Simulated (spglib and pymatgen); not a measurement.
Film: Cr4CuNiSe8, F-43m (No. 216), a = b = c = 10.3333 Å, α = β = γ = 90.00°.

Substrate: SrTiO3, Pm-3m (No. 221), a = b = c = 3.9127 Å, α = β = γ = 90.00°; face (110).

Q: How well do low-index faces of Cr4CuNiSe8 match SrTiO3 (110)? Give a small common cell within about 3 % in length and 1 % in angle.

A: Several could match; the one computed here: lattice matching after Zur and McGill, cells up to 250 Å², about 3 % in length and 1 % in angle, strain as put on the film; geometry alone, chemistry at the interface ignored.

| film face | film meshes | substrate meshes | area (Å²) | side 1 (Å) | side 2 (Å) | angle (°) | strain 1 (%) | strain 2 (%) |
|---|---|---|---|---|---|---|---|---|
| (001) | none | – | – | – | – | – | – | – |
| (110) | 3 | 11 | 238.2 | 12.98 | 18.35 | 90.0 | +2.5 | +2.5 |
| (111) | none | – | – | – | – | – | – | – |
| (211) | none | – | – | – | – | – | – | – |

SrTiO3: Structure: Materials Project mp-5229, relaxed with DFT.

Structure: Materials Project mp-1226405, relaxed with DFT. By spglib and pymatgen, symprec 0.01 Å.
